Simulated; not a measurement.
Convergence study of shifted k-point meshes for ZnSiP₂ (C2, 8 atoms in the cell)

```
ZnSiP2
1.0
   -2.71350     2.71350     5.24610
    2.71350    -2.71350     5.24610
    2.71350     2.71350    -5.24610
Zn Si P
2 2 4
Direct
  0.00477   0.00477   0.00000
  0.75000   0.25000   0.50000
  0.50000   0.50000   0.00000
  0.25000   0.75000   0.50000
  0.87500   0.85600   0.48100
  0.14400   0.62500   0.01900
  0.37500   0.39400   0.51900
  0.60600   0.12500   0.98100
```

Method: PBE (plane waves, PAW).

Base settings: basis.ecutwfc = 420 eV; kpoints.mp_grid.grid = 5 5 5; hamiltonian.xc = pbe; hamiltonian.pseudopotentials = {kind: paw} (the program's default PAW files); scf.occupations.method = fermi_dirac; scf.occupations.width = 0.01 eV.

In this ladder: kpoints.mp_grid.shift = 0.5 0.5 0.5.

Shifted meshes do not hold Γ, so a gap read on them misses any band edge there.

Only quantities that move along the ladder and can be compared are tabulated.

The count of work is k-points × plane waves × bands × iterations; it is no time. 

The starting cell has typed, rounded lattice constants, without a prior relaxation at this level. Its lattice was rescaled by up to half a per cent. One atom was moved a little off its site on purpose. The program's pressure includes its estimate of the finite-basis (Pulay) stress.

| kpoints.mp_grid.grid | free energy less the last step's (meV/atom) | pressure (GPa) | largest difference of a force vector from the last step's (eV/Å) | gap on the mesh (eV) | count of work / last |
|---|---|---|---|---|---|
| 2 2 2 | 7.55 | 0.55 | 0.055 | 2.136 | 0.0044 |
| 3 3 3 | -0.01 | 0.28 | 0.014 | 1.803 | 0.011 |
| 4 4 4 | 0.07 | 0.24 | 0.002 | 1.621 | 0.024 |
| 5 5 5 | 0.00 | 0.22 | 0.000 | 1.538 | 0.043 |
| 6 6 6 | -0.01 | 0.22 | 0.000 | 1.493 | 0.073 |
| 7 7 7 | 0.00 | 0.22 | 0.000 | 1.467 | 0.11 |
| 8 8 8 | 0.00 | 0.22 | 0.000 | 1.449 | 0.16 |
| 9 9 9 | 0.00 | 0.22 | 0.000 | 1.437 | 0.23 |
| 10 10 10 | 0.00 | 0.22 | 0.000 | 1.420 | 0.31 |
| 11 11 11 | 0.00 | 0.22 | 0.000 | 1.404 | 0.40 |
| 12 12 12 | 0.00 | 0.22 | 0.000 | 1.392 | 0.52 |
| 15 15 15 | 0.00 | 0.22 | 0.000 | 1.370 | 1.0 |

Coarsest kpoints.mp_grid.grid that holds the pressure within 0.2 GPa of the last step, with all finer ones: 3 3 3, at 0.011 of the last step's count of work; the step before is off by 0.33 GPa.

Coarsest kpoints.mp_grid.grid that holds the free energy within 1 meV/atom of the last step, with all finer ones: 3 3 3, at 0.011 of the last step's count of work; the step before is off by 7.5 meV/atom.

Left out of this page: 1 run of the series stopped by limits of time or memory.

Keys are those of the program.
